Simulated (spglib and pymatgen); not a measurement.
Space group P2₁/c (No. 14); a = 7.1140 Å, b = 7.6614 Å, c = 12.7102 Å, α = γ = 90.00°, β = 122.94°

```
atom  site  symmetry       x       y       z
----  ----  --------  ------  ------  ------
Na      2d        -1  0.5000  0.0000  0.5000
Na      4e         1  0.2945  0.4108  0.2616
Er      2a        -1  0.0000  0.0000  0.0000
Br      4e         1  0.2449  0.6931  0.0796
Br      4e         1  0.0959  0.0611  0.2401
Br      4e         1  0.3835  0.1780  0.0645
```

Task: Do the factor-group analysis of the Γ-point phonons.

Result: Point group 2/m, 20 atoms in the primitive cell, 60 modes. Γ = 12Ag + 12Bg + 18Au + 18Bu. Acoustic: Au + 2Bu. IR active: 17Au + 16Bu. Raman active: 12Ag + 12Bg. Silent: none. (Labels as in phonopy's character tables, standard setting.)

Structure: Materials Project mp-1210529, relaxed with DFT. Worked out with spglib and pymatgen to 0.01 Å.
